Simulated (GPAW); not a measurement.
A computed N K-edge spectrum of one site in a crystal of N, Ti and Zr, with its zero at a photon energy of about 393.9 eV (raw 401.6 eV, less 7.8 eV of added terms; LDA puts this hole about 4 eV below PBE, itself good to a few eV). Method: GPAW, LDA, excited-electron core hole (neutral cell) in a small cell, dipole transitions, broadening that rises with energy.

Energy from the lowest empty level; intensity scaled to a mean of 1 over the first 20 eV:

| E (eV) | intensity |
| --- | --- |
| -2.0 | 0.00 |
| -1.0 | 0.01 |
| 0.0 | 0.63 |
| 1.0 | 1.44 |
| 2.0 | 1.95 |
| 3.0 | 1.66 |
| 4.0 | 1.23 |
| 5.0 | 0.57 |
| 6.0 | 1.20 |
| 7.0 | 1.49 |
| 8.0 | 0.94 |
| 9.0 | 0.79 |
| 10.0 | 1.12 |
| 11.0 | 1.39 |
| 12.0 | 1.47 |
| 13.0 | 1.10 |
| 14.0 | 0.63 |
| 15.0 | 0.45 |
| 16.0 | 0.48 |
| 17.0 | 0.55 |
| 18.0 | 0.49 |
| 19.0 | 0.39 |
| 20.0 | 0.34 |
| 21.0 | 0.32 |
| 22.0 | 0.33 |
| 23.0 | 0.40 |
| 24.0 | 0.56 |
| 25.0 | 0.80 |
| 26.0 | 0.99 |
| 27.0 | 1.09 |
| 28.0 | 1.13 |
| 29.0 | 1.17 |

**Question.** What surroundings does the absorber have?

A K edge sees empty p states; the first features are N p mixed into the empty d states of the Ti and Zr neighbours, and the broad ones above probably into the cations' higher empty bands. It is atom 2 of rock-salt (TiN)1-x(ZrN)x, x = 0.25, with 2 Ti at 2.12 Å, 2 Ti at 2.16 Å and 2 Zr at 2.21 Å (distorted octahedral). Its main maxima below 24 eV lie at 1.9 eV (1.96), 6.9 eV (1.50), 11.8 eV (1.48) and 17.0 eV (0.55). A near-edge spectrum doesn't fix the structure by itself; it is matched against candidates. The holes are only 6.1 Å apart, so the shape is probably not converged with cell size; no larger cell was run here.

Measured cost of this study's runs, whether or not they are used above (GPAW, LDA, ZrTi3N4, 16 atoms, k-mesh 4×4×4, cutoff 500 eV), all on 4 MPI ranks of Intel Xeon Platinum 8488C (Sapphire Rapids), shared host:

| run | spectrum's k-mesh | empty bands | core hole | wall time |
| --- | --- | --- | --- | --- |
| SCF | – | – | – | 90 s |
| core-level spectrum | 6×6×6 | 125 | XCH | 7.3 min |

[Hosts, paths, dates, database ids (printed as entryN), source tags and the programs' standing remarks are cut or masked in the printed files.]

[Lists of maxima count a maximum above −3 eV only where it reaches 4 % of the highest in the window and stands out from its surroundings by 2 % of it (1.5 % where it reaches 55 %); shoulders and weaker maxima are passed over, and of the rest the first, up to two pre-edge ones and the few strongest are named.]
